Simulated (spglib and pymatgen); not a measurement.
Film: O2, P4₁2₁2 (No. 92), a = b = 4.0442 Å, c = 8.7833 Å, α = β = γ = 90.00°.

Substrate: Pt, Fm-3m (No. 225), a = b = c = 3.9432 Å, α = β = γ = 90.00°; face (111).

Find a small coincidence cell for low-index faces of O2 on Pt (111), and its misfit.

Several could match; the one computed here: lattice matching after Zur and McGill, cells up to 250 Å², about 3 % in length and 1 % in angle, strain as put on the film; geometry alone, chemistry at the interface ignored.

```
film face  film meshes  substrate meshes  area (Å²)  side 1 (Å)  side 2 (Å)  angle (°)  strain 1 (%)  strain 2 (%)
---------  -----------  ----------------  ---------  ----------  ----------  ---------  ------------  ------------
(001)                5                12       80.8        5.58       14.75       79.1          -2.5          +1.2
(100)                6                32      215.4       12.15       18.28       75.8          +1.8          -0.7
(110)             none                 –          –           –           –          –             –             –
(101)             none                 –          –           –           –          –             –             –
```

Pt: Structure: Materials Project mp-126, relaxed with DFT.

The structure is the DFT-relaxed one (GGA, GGA+U or r2SCAN) of Materials Project entry mp-723285. By spglib and pymatgen, symprec 0.01 Å.
